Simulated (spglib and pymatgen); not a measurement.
Here is the system:

```
PmMg2
1.0
    0.00000     4.31878     4.31878
    4.31878     0.00000     4.31878
    4.31878     4.31878     0.00000
Pm Mg
2 4
Cartesian
  6.47817   6.47817   6.47817
  4.31878   4.31878   4.31878
  1.07970   1.07970   1.07970
  1.07970   3.23909   3.23909
  3.23909   3.23909   1.07970
  3.23909   1.07970   3.23909
```

**Question.** Reduce this cell to its standard setting and name the space group.

**Answer.** Cubic, point group m-3m, Pearson symbol cF24, cubic Laves (MgCu2 type) structure; the primitive cell holds 6 atoms. Sites, in one of the equivalent choices of origin:

Space group Fd-3m, origin choice 1 (No. 227); a = 8.6376 Å, b = 8.6376 Å, c = 8.6376 Å, α = 90.00°, β = 90.00°, γ = 90.00°

```csv
atom,site,symmetry,x,y,z
Pm,8a,-43m,0.0000,0.0000,0.0000
Mg,16d,.-3m,0.6250,0.6250,0.6250
```

The structure is the DFT-relaxed one (GGA, GGA+U or r2SCAN) of Materials Project entry mp-1186620. Worked out with spglib and pymatgen to 0.01 Å.
